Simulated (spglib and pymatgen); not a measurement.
Space group P3m1 (No. 156); a = 4.125 Å, b = 4.125 Å, c = 6.731 Å, α = 90.00°, β = 90.00°, γ = 120.00°

| atom | site | symmetry | x | y | z |
|---|---|---|---|---|---|
| Dy | 1a | 3m. | 0.0000 | 0.0000 | 0.0165 |
| Zn | 1b | 3m. | 0.3333 | 0.6667 | 0.6234 |
| Cu | 1c | 3m. | 0.6667 | 0.3333 | 0.3605 |
| As | 1c | 3m. | 0.6667 | 0.3333 | 0.7490 |
| As | 1b | 3m. | 0.3333 | 0.6667 | 0.2506 |

Problem. Compute the powder pattern for Ag Kα radiation (λ = 0.560885 Å).

Solution. Simulated powder pattern, Ag Kα, λ = 0.560885 Å (kinematic, ideal powder, no thermal factors, no anomalous dispersion; the 30 strongest lines at most, above 1 %, up to 2θ = 30°):

| 2θ (°) | d (Å) | I/Imax (%) | hkl |
|---|---|---|---|
| 4.78 | 6.731 | 8.4 | (0001) |
| 10.20 | 3.155 | 100 | (0 1 -1 1)+(1 0 -1 1) |
| 13.15 | 2.450 | 85 | (0 1 -1 2)+(1 0 -1 2) |
| 14.36 | 2.244 | 11 | (0003) |
| 15.63 | 2.062 | 76 | (1 1 -2 0) |
| 16.35 | 1.972 | 3.2 | (1 1 -2 1) |
| 16.98 | 1.900 | 33 | (1 0 -1 3)+(0 1 -1 3) |
| 18.70 | 1.726 | 21 | (2 0 -2 1)+(0 2 -2 1) |
| 19.19 | 1.683 | 2.6 | (0004) |
| 20.48 | 1.578 | 25 | (2 0 -2 2)+(0 2 -2 2) |
| 21.23 | 1.522 | 6.8 | (1 0 -1 4)+(0 1 -1 4) |
| 21.29 | 1.518 | 21 | (1 1 -2 3) |
| 23.15 | 1.397 | 13 | (0 2 -2 3)+(2 0 -2 3) |
| 24.05 | 1.346 | 1.7 | (0005) |
| 24.46 | 1.324 | 18 | (1 2 -3 1)+(2 1 -3 1) |
| 24.84 | 1.304 | 7.4 | (1 1 -2 4) |
| 25.73 | 1.260 | 12 | (0 1 -1 5)+(1 0 -1 5) |
| 25.86 | 1.253 | 24 | (1 2 -3 2)+(2 1 -3 2) |
| 26.47 | 1.225 | 3.4 | (0 2 -2 4)+(2 0 -2 4) |
| 27.24 | 1.191 | 14 | (3 0 -3 0) |
| 28.06 | 1.157 | 14 | (2 1 -3 3)+(1 2 -3 3) |
| 28.81 | 1.127 | 5.6 | (1 1 -2 5) |

Structure: Materials Project mp-1225053, relaxed with DFT. Worked out with spglib and pymatgen to 0.01 Å.
